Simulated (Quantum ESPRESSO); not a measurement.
Input and output of a self-consistent single point for InSb (R3m, 2 atoms in the cell) (Quantum ESPRESSO).

Method of the run: LDA (PZ), GBRV 1.5 ultrasoft (LDA) pseudopotentials (plane waves; Quantum ESPRESSO).

```yaml
crystal:
  lattice:
    - [0.00000, 3.23028, 3.23028]
    - [3.23028, 0.00000, 3.23028]
    - [3.23028, 3.23028, 0.00000]
  atoms:
    - { symbol: In, position: [0.00447, 0.00447, 0.00447] }
    - { symbol: Sb, position: [0.25000, 0.25000, 0.25000] }
```

Reference input (self-consistent single point, DFT, LDA (PZ), plane waves, GBRV 1.5 ultrasoft (LDA) pseudopotentials): ecutwfc = 40 Ry; ecutrho = 200 Ry; occupations = smearing; smearing = fermi-dirac; degauss = 0.000734986 Ry; potentials = {In: in_lda_v1.4.uspp.F.UPF, Sb: sb_lda_v1.4.uspp.F.UPF}; K_POINTS = automatic 5 5 5 0 0 0; conv_thr = 1e-11 Ry. This run's input differs from it in these lines:

```diff
@@ -15,4 +15,4 @@
     occupations = 'smearing',
-    smearing = 'fermi-dirac',
-    degauss = 0.000734986,
+    smearing = 'methfessel-paxton',
+    degauss = 0.00147,
 /
@@ -28,3 +28,3 @@
 K_POINTS {automatic}
-5 5 5  0 0 0
+8 8 8  0 0 0
 CELL_PARAMETERS {angstrom}
```

The program printed (abridged):

```
     Self-consistent Calculation

     iteration #  1     ecut=    40.00 Ry     beta= 0.70

     total energy              =    -315.73492180 Ry
     estimated scf accuracy    <       4.54193310 Ry

     iteration #  2     ecut=    40.00 Ry     beta= 0.70

     total energy              =    -317.47620091 Ry
     estimated scf accuracy    <       1.18977491 Ry

     iteration #  3     ecut=    40.00 Ry     beta= 0.70

     total energy              =    -317.68759170 Ry
     estimated scf accuracy    <       0.01634360 Ry

   [... 6 blocks of this kind left out ...]

     iteration # 10     ecut=    40.00 Ry     beta= 0.70

     total energy              =    -317.69174664 Ry
     estimated scf accuracy    <          2.1E-11 Ry

     iteration # 11     ecut=    40.00 Ry     beta= 0.70
     End of self-consistent calculation

     the Fermi energy is     7.3057 ev

!    total energy              =    -317.69174664 Ry
     estimated scf accuracy    <          3.0E-13 Ry
     smearing contrib. (-TS)   =      -0.00000162 Ry
     internal energy E=F+TS    =    -317.69174502 Ry

     convergence has been achieved in  11 iterations

     Forces acting on atoms (cartesian axes, Ry/au):

     atom    1 type  1   force =    -0.00822365   -0.00822365   -0.00822365
     atom    2 type  2   force =     0.00822365    0.00822365    0.00822365

     Total force =     0.020144     Total SCF correction =     0.000001

          total   stress  (Ry/bohr**3)                   (kbar)     P=       -6.39
  -0.00004343   0.00003741   0.00003741           -6.39        5.50        5.50
   0.00003741  -0.00004343   0.00003741            5.50       -6.39        5.50
   0.00003741   0.00003741  -0.00004343            5.50        5.50       -6.39

   JOB DONE.
```

The run converged in 11 iterations. Against the reference run the free energy falls by 26.7 meV/atom, the pressure goes from -0.47 to -0.64 GPa and the largest force goes from 0.355 to 0.366 eV/Å.

The starting cell has typed, rounded lattice constants, without a prior relaxation at this level. Its lattice was rescaled by up to half a per cent. One atom was moved a little off its site on purpose. The run gives no clean gap (levels at the Fermi energy touch, overlap or are partly filled at this smearing), which alone does not show that the compound is a metal.

Cost on one core of a shared machine: roughly 40 s.
